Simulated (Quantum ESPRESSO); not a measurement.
Worked example: self-consistent single point of Zr (P-3m1, 2 atoms in the cell) in Quantum ESPRESSO

Method: PBE, SSSP 1.1.2 efficiency (PBE) pseudopotentials (plane waves; Quantum ESPRESSO).

This input was run:

```fortran
&CONTROL
   calculation = 'scf',
   prefix = 'pwscf',
   outdir = './tmp',
   pseudo_dir = './',
   tprnfor = .true.,
   tstress = .true.,
/
&SYSTEM
   ibrav = 4,
   celldm(1) = 6.13433406,
   celldm(3) = 1.5944273479,
   nat = 2,
   ntyp = 1,
   ecutwfc = 40,
   ecutrho = 320,
   occupations = 'smearing',
   smearing = 'gauss',
   degauss = 0.0073499,
/
&ELECTRONS
   conv_thr = 1.0d-10,
/
ATOMIC_SPECIES
Zr    91.2240  Zr_pbe_v1.uspp.F.UPF
ATOMIC_POSITIONS {crystal}
Zr    0.33333333    0.66666667    0.25966000
Zr    0.66666667    0.33333333    0.75000000
K_POINTS {automatic}
7 7 4  0 0 0
```

Output, abridged:

```
     G-vector sticks info
     --------------------
     sticks:   dense  smooth     PW     G-vecs:    dense   smooth      PW
     Sum         835     421    121                30817    10875    1809

     bravais-lattice index     =            4
     lattice parameter (alat)  =       6.1343  a.u.
     unit-cell volume          =     318.7408 (a.u.)^3
     number of atoms/cell      =            2
     number of atomic types    =            1
     number of electrons       =        24.00
     number of Kohn-Sham states=           16
     kinetic-energy cutoff     =      40.0000  Ry
     charge density cutoff     =     320.0000  Ry
     scf convergence threshold =      1.0E-10
     mixing beta               =       0.7000
     number of iterations used =            8  plain     mixing
     Exchange-correlation= SLA  PW   PBE  PBE
                           (   1   4   3   4   0   0   0)

     crystal axes: (cart. coord. in units of alat)
               a(1) = (   1.000000   0.000000   0.000000 )
               a(2) = (  -0.500000   0.866025   0.000000 )
               a(3) = (   0.000000   0.000000   1.594427 )

     reciprocal axes: (cart. coord. in units 2 pi/alat)
               b(1) = (  1.000000  0.577350 -0.000000 )
               b(2) = (  0.000000  1.154701  0.000000 )
               b(3) = (  0.000000 -0.000000  0.627184 )

     ./Zr_pbe_v1.uspp.F.UPF
     Pseudo is Ultrasoft + core correction, Zval = 12.0
     Using radial grid of  887 points,  6 beta functions with:
     Q(r) pseudized with  6 coefficients,  rinner =    1.200   1.200   1.200
                                                       1.200   1.200

     atomic species   valence    mass     pseudopotential
     Zr               12.00    91.22400     Zr( 1.00)

      6 Sym. Ops. (no inversion) found

   Cartesian axes

     site n.     atom                  positions (alat units)
         1        Zr     tau(   1) = (  -0.0000000   0.5773503   0.4140090  )
         2        Zr     tau(   2) = (   0.5000000   0.2886751   1.1958205  )

     number of k points=    28  Gaussian smearing, width (Ry)=  0.0073
                       cart. coord. in units 2pi/alat
        k(    1) = (   0.0000000   0.0000000   0.0000000), wk =   0.0102041
        k(    2) = (   0.0000000   0.0000000   0.1567961), wk =   0.0204082
        k(    3) = (   0.0000000   0.0000000  -0.3135922), wk =   0.0102041
   [... 25 lines left out ...]

     Dense  grid:    30817 G-vectors     FFT dimensions: (  36,  36,  60)

     Smooth grid:    10875 G-vectors     FFT dimensions: (  25,  25,  40)

     Initial potential from superposition of free atoms

     starting charge      23.9957, renormalised to      24.0000

     negative rho (up, down):  1.236E-01 0.000E+00

     Self-consistent Calculation

     iteration #  1     ecut=    40.00 Ry     beta= 0.70
     Davidson diagonalization with overlap
     ethr =  1.00E-02,  avg # of iterations =  2.0

     Threshold (ethr) on eigenvalues was too large:
     Diagonalizing with lowered threshold

     Davidson diagonalization with overlap
     ethr =  1.40E-04,  avg # of iterations =  2.0

     negative rho (up, down):  1.249E-01 0.000E+00

     total energy              =    -198.29766220 Ry
     estimated scf accuracy    <       0.03926106 Ry

     iteration #  2     ecut=    40.00 Ry     beta= 0.70
     Davidson diagonalization with overlap
     ethr =  1.64E-04,  avg # of iterations =  2.0

     negative rho (up, down):  1.261E-01 0.000E+00

     total energy              =    -198.30318713 Ry
     estimated scf accuracy    <       0.00589678 Ry

     iteration #  3     ecut=    40.00 Ry     beta= 0.70
     Davidson diagonalization with overlap
     ethr =  2.46E-05,  avg # of iterations =  2.0

     negative rho (up, down):  1.264E-01 0.000E+00

     total energy              =    -198.30436146 Ry
     estimated scf accuracy    <       0.00586477 Ry

   [... 5 blocks of this kind left out ...]

     iteration #  9     ecut=    40.00 Ry     beta= 0.70
     Davidson diagonalization with overlap
     ethr =  3.31E-10,  avg # of iterations =  2.7

     negative rho (up, down):  1.264E-01 0.000E+00

     total energy              =    -198.30546711 Ry
     estimated scf accuracy    <          3.0E-09 Ry

     iteration # 10     ecut=    40.00 Ry     beta= 0.70
     Davidson diagonalization with overlap
     ethr =  1.24E-11,  avg # of iterations =  3.4

     negative rho (up, down):  1.264E-01 0.000E+00

     End of self-consistent calculation

          k = 0.0000 0.0000 0.0000 (  1387 PWs)   bands (ev):

   -34.9419 -34.7953 -13.4462 -12.6136 -12.6136 -12.4842 -12.4774 -12.4774
     8.3030  10.9346  14.7835  14.7835  14.8419  15.1255  15.4471  15.4472

          k = 0.0000 0.0000 0.1568 (  1364 PWs)   bands (ev):

   -34.9213 -34.8165 -13.3146 -12.6319 -12.5944 -12.5944 -12.4969 -12.4969
     8.8000  10.8313  14.2370  14.6175  14.6175  14.6374  15.1322  15.1323

   [... 26 blocks of this kind left out ...]

     the Fermi energy is    14.0038 ev

!    total energy              =    -198.30546711 Ry
     estimated scf accuracy    <          4.5E-11 Ry
     smearing contrib. (-TS)   =      -0.00088701 Ry
     internal energy E=F+TS    =    -198.30458010 Ry

     The total energy is F=E-TS. E is the sum of the following terms:
     one-electron contribution =     -36.95742076 Ry
     hartree contribution      =      27.53154720 Ry
     xc contribution           =     -35.51887031 Ry
     ewald contribution        =    -153.35983624 Ry

     convergence has been achieved in  10 iterations

     negative rho (up, down):  1.264E-01 0.000E+00

     Forces acting on atoms (cartesian axes, Ry/au):

     atom    1 type  1   force =     0.00000000    0.00000000   -0.00667036
     atom    2 type  1   force =     0.00000000    0.00000000    0.00667036

     Total force =     0.009433     Total SCF correction =     0.000024

     negative rho (up, down):  1.264E-01 0.000E+00
          total   stress  (Ry/bohr**3)                   (kbar)     P=       -7.36
  -0.00004659  -0.00000000   0.00000000           -6.85       -0.00        0.00
  -0.00000000  -0.00004659   0.00000000           -0.00       -6.85        0.00
   0.00000000   0.00000000  -0.00005686            0.00        0.00       -8.36

   JOB DONE.
```

The run converged in 10 iterations.

The starting cell has typed, rounded lattice constants, without a prior relaxation at this level. Its lattice was rescaled by up to half a per cent. One atom was moved a little off its site on purpose.
